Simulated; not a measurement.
Unnamed-code run on KI (P1, 2 atoms in the cell): self-consistent single point.

Method: PBE0, harder PAW files (source: dft) made with PBE (plane waves; the unnamed code).

```xyz
2
Lattice="0.0000 3.5424 3.5424 3.5424 0.0000 3.5424 3.5424 3.5424 0.0000" Properties=species:S:1:pos:R:3 pbc="T T T"
K     -0.0057    -0.0009    -0.0073
I      3.5482     3.5433     3.5498
```

Reference input (self-consistent single point, DFT, PBEsol, plane waves, harder PAW files (source: dft) made with PBE): basis.ecutwfc = 520 eV; kpoints.mp_grid.grid = 7 7 7; hamiltonian.xc = pbesol; hamiltonian.pseudopotentials = {kind: paw, source: dft}; scf.occupations.method = fixed. This run's input differs from it in these lines:

Input for the unnamed code:
```diff
@@ -12,5 +12,5 @@
 kpoints:
-  mp_grid: { grid: [7, 7, 7] }
+  mp_grid: { grid: [4, 4, 4] }
 hamiltonian:
-  xc: pbesol
+  xc: pbe0
   pseudopotentials: { kind: paw, source: dft }
```

Output, abridged:

```
   [... inner SCF lines left out ...]
SCF 1 stopped early in 4 iterations: F = -9056.121993 eV  dr2 = 1.00e-3
Functional: x = 0.75 pbe(κ = 0.804, μ = 0.2195149727645171) + 0.25 exact, c = pbe(β = 0.06672455060314922)
Exchange kernel: α = 0.2500, full range, Wigner–Seitz truncation, v(0) = 11048.9896 eV·Å³, q-mesh 4×4×4, nearest image of the exchange supercell L = 20.04 Å, …
SCF 2 stopped early in 5 iterations: F = -9061.156185 eV  dr2 = 1.09e-6
hybrid outer 1: dexx = +4.453e-3 eV, tail = 1.17e-5 eV
Exchange kernel: α = 0.2500, full range, Wigner–Seitz truncation, v(0) = 11048.9896 eV·Å³, q-mesh 4×4×4, nearest image of the exchange supercell L = 20.04 Å, …
SCF 3 converged in 4 iterations: F = -9061.156183 eV  dr2 = 5.54e-10
hybrid outer 2: dexx = +2.015e-7 eV, tail = 5.32e-9 eV, Δε = 2.04e-3 eV (about 4.77e-5 eV left of the loop's levels), ΔF = 2.68e-3 eV/Å (tail 3.69e-4)
hybrid SCF converged: 2 outer / 9 inner (+4 warm-up), last move |dexx| = 2.01e-7 eV, tail = 5.32e-9 eV
Stability not checked (fock_operator)
Free energy (F): -9061.156183 eV
Frozen-core exchange: fock
Internal energy: -9061.156183 eV  (E = F + TS)
E sigma→0 (E₀):  -9061.156183 eV
Fermi energy:    1.118887 eV
--- Forces (eV/Å), atoms counted from 1 ---
  atom   1  K      0.01187618     0.00186133     0.01532884
  atom   2  I     -0.01173581    -0.00180659    -0.01541489
--- Stress (GPa, compression-positive) ---
        0.280839      -0.000066      -0.000576
       -0.000066       0.278958      -0.000083
       -0.000576      -0.000083       0.282110
  P = ⅓ Tr σ = 0.2806 GPa (2.806 kbar)
  The stress holds the Pulay correction. Without it, at fixed plane waves, as pw.x and ABINIT print it: P = 0.2793 GPa
```

The run converged, with 13 iterations in all over 3 SCF loops. Against the reference run the pressure goes from -0.37 to 0.28 GPa, the largest force moves little (0.017 to 0.019 eV/Å) and the gap on the mesh goes from 3.799 to 5.631 eV.

The starting cell comes from a database of computed structures (which also holds hypothetical and non-ambient phases and stackings), without a prior relaxation at this level. Its atoms were displaced at random from the sites of space group no. 225. Spin-orbit coupling is off. The unnamed code's pressure includes its estimate of the finite-basis (Pulay) stress.

Cost on one core of a shared machine: roughly 2 min.
